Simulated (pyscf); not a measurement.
## Multi-bond step: disiloxane (H₃Si–O–SiH₃) + hydrogen fluoride (HF) + hydrogen fluoride (HF) → F–SiH₃ + silanol (HO–SiH₃) + hydrogen fluoride (HF)

Gas phase, singlet surface, charge 0. Bonds broken: Si1–O2, H10–F11, H12–F13. Bonds formed: Si1–F11, O2–H12, H10–F13. PySCF, gas phase, ωB97X-D3(BJ)/def2-SVP geometries.

Transition state (Å):

```xyz
13

Si    -1.8493     0.8747     0.3386
O     -0.1072     0.4098     0.3571
Si     0.6256    -0.2666    -1.0443
H     -1.9075     0.3971    -1.1090
H     -2.8130    -0.0653     0.9613
H     -2.1728     2.3101     0.1516
H      2.0302    -0.5017    -0.6213
H     -0.0467    -1.5420    -1.3845
H      0.5624     0.7129    -2.1538
H     -0.3422     1.2007     2.5125
F     -1.4262     1.3900     2.1821
H      0.4633     0.5767     1.3206
F      0.7432     0.8831     2.4632
```

One imaginary mode, 680i cm⁻¹; descent along it reached the two sides named, in the forms told below.

```
bond     change  reactant side (Å)  saddle  product side
-------  ------  -----------------  ------  ------------
Si1–O2   breaks              1.708   1.803         1.909
H10–F11  breaks              0.944   1.149         1.486
H12–F13  breaks              0.960   1.216         1.582
Si1–F11   forms                2.8   1.960         1.761
O2–H12    forms              1.570   1.132         0.999
H10–F13   forms              1.612   1.132         0.968
```

Electronic energies relative to the separated reactants (kcal/mol):

```tsv
level	barrier	reaction energy	reverse barrier
ωB97X-D3(BJ)/def2-TZVP	-1.1	-5.0	3.9
PBE/def2-TZVP	-6.0	-7.8	1.8
r²SCAN/def2-TZVP	-5.3	-7.1	1.8
B3LYP-D3(BJ)/def2-TZVP	-1.7	-6.1	4.4
PBE0-D3(BJ)/def2-TZVP	-3.7	-5.8	2.1
M06-2X/def2-TZVP	-2.5	-5.8	3.3
ωB97M-D3(BJ)/def2-TZVP	-1.0	-6.5	5.5
HF/def2-TZVP	24.2	-6.5	30.7
```

With ωB97M-D3(BJ)/def2-TZVP energies and thermal terms (ideal gas, 1 atm, RRHO with modes under 100 cm⁻¹ raised to 100, one conformer, R ln 2 for chiral ones without a mode under 150 cm⁻¹), in kcal/mol:

| T (K) | ΔH‡ | ΔG‡ | ΔH | ΔG |
|---|---|---|---|---|
| 298 | -1.2 | 20.4 | -6.4 | -6.6 |
| 600 | -1.7 | 42.6 | -7.0 | -6.7 |
| 900 | -1.0 | 64.7 | -7.4 | -6.4 |
| 1200 | 0.2 | 86.4 | -7.7 | -6.1 |

On the reactant side the descent ends in a bound adduct, 15.5 kcal/mol under the separated species and 14.4 kcal/mol under the saddle at ωB97X-D3(BJ)/def2-TZVP. On the product side the descent ends in an adduct with a O–Si contact, 0.3 kcal/mol under the separated species and 4.2 kcal/mol under the saddle at ωB97X-D3(BJ)/def2-TZVP. At ωB97X-D3(BJ)/def2-TZVP, PBE, r²SCAN, B3LYP-D3(BJ), PBE0-D3(BJ), M06-2X, ωB97M-D3(BJ) the saddle lies under the separated reactants, which points to a path from their complex (located at ωB97X-D3(BJ) alone). What is counted as broken (O–Si) persists as a longer contact in the product adduct; parting that adduct is a step of its own. One saddle was located; it need not be the lowest between these sides.
